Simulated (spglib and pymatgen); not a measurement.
Space group C2/m (No. 12); a = 19.5819 Å, b = 7.6027 Å, c = 7.2381 Å, α = γ = 90.00°, β = 95.26°

| atom | site | symmetry | x | y | z |
|---|---|---|---|---|---|
| Rb | 4i | m | 0.4914 | 0.0000 | 0.2447 |
| Rb | 4i | m | 0.2649 | 0.0000 | 0.4931 |
| Sb | 4i | m | 0.0716 | 0.0000 | 0.5984 |
| Sb | 8j | 1 | 0.3256 | 0.2430 | 0.0634 |
| Sb | 4i | m | 0.0757 | 0.0000 | 0.1169 |
| O | 8j | 1 | 0.2365 | 0.2873 | 0.1665 |
| O | 4i | m | 0.1171 | 0.0000 | 0.3678 |
| O | 8j | 1 | 0.0886 | 0.2541 | 0.0702 |
| O | 4i | m | 0.1665 | 0.0000 | 0.0089 |
| O | 4i | m | 0.3394 | 0.0000 | 0.1399 |
| O | 8j | 1 | 0.3714 | 0.3027 | 0.3091 |
| O | 4h | 2 | 0.5000 | 0.3293 | 0.5000 |
| O | 4i | m | 0.0235 | 0.0000 | 0.8455 |

Primitive lattice vectors (Å):
```
 9.7910  -3.8013   0.0000
 9.7910   3.8013   0.0000
-0.6635   0.0000   7.2077
```

Task: Give the reciprocal lattice vectors (with 2π) and the volume of the Brillouin zone.

Result: rows in 1/Å:
```
 0.3209  -0.8264   0.0295
 0.3209   0.8264   0.0295
 0.0000   0.0000   0.8717
```

Zone volume 0.4623 Å⁻³.

Task: How many irreducible k-points remain of a Γ-centred 4×4×4 mesh, with time reversal?

Result: 24 of 64.

Coordinates from mp-558023 of the Materials Project (computed, not measured). By spglib and pymatgen, symprec 0.01 Å.
